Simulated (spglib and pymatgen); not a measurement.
Total pair distribution g(r) of the ideal crystal, all pairs weighted alike, broadened by a Gaussian of σ = 0.08 Å:

(r (Å), g(r)): (1.4, 0.00); (1.5, 0.01); (1.6, 0.24); (1.7, 1.64); (1.8, 2.41); (1.9, 0.75); (2.0, 0.05); (2.1, 0.00); (2.2, 0.00); (2.3, 0.13); (2.4, 1.04); (2.5, 2.20); (2.6, 1.57); (2.7, 1.76); (2.8, 3.40); (2.9, 1.83); (3.0, 0.25); (3.1, 0.02); (3.2, 0.24); (3.3, 1.18); (3.4, 1.35); (3.5, 0.71); (3.6, 0.50); (3.7, 0.61); (3.8, 0.72); (3.9, 1.06); (4.0, 0.68); (4.1, 0.11); (4.2, 0.29); (4.3, 1.33); (4.4, 1.88); (4.5, 1.54); (4.6, 0.89); (4.7, 1.04); (4.8, 2.02); (4.9, 1.27); (5.0, 1.04); (5.1, 1.63); (5.2, 1.09); (5.3, 0.69); (5.4, 0.80); (5.5, 0.68); (5.6, 0.39); (5.7, 0.49); (5.8, 0.74); (5.9, 0.47); (6.0, 0.90)

To which candidate does the pair distribution belong?
A. BaNiF6, R-3m, hexagonal axes (No. 166), a = b = 7.3151 Å, c = 6.9754 Å, α = β = 90.00°, γ = 120.00°
B. NiPtF6, R-3, hexagonal axes (No. 148), a = b = 4.9021 Å, c = 13.6251 Å, α = β = 90.00°, γ = 120.00°
C. ZnNiF6, R-3, hexagonal axes (No. 148), a = b = 4.8497 Å, c = 13.0967 Å, α = β = 90.00°, γ = 120.00°
D. BaNiSn3, I4mm (No. 107), a = b = 4.8380 Å, c = 11.0111 Å, α = β = γ = 90.00°

A, BaNiF6, R-3m, hexagonal axes (No. 166), a = b = 7.3151 Å, c = 6.9754 Å, α = β = 90.00°, γ = 120.00°

Other candidates: BaNiSn3, DFT-relaxed, Materials Project mp-11879; ZnNiF6, DFT-relaxed, Materials Project mp-1391273; NiPtF6, DFT-relaxed, Materials Project mp-558838.

Coordinates from mp-613910 of the Materials Project (computed, not measured). By spglib and pymatgen, symprec 0.01 Å.
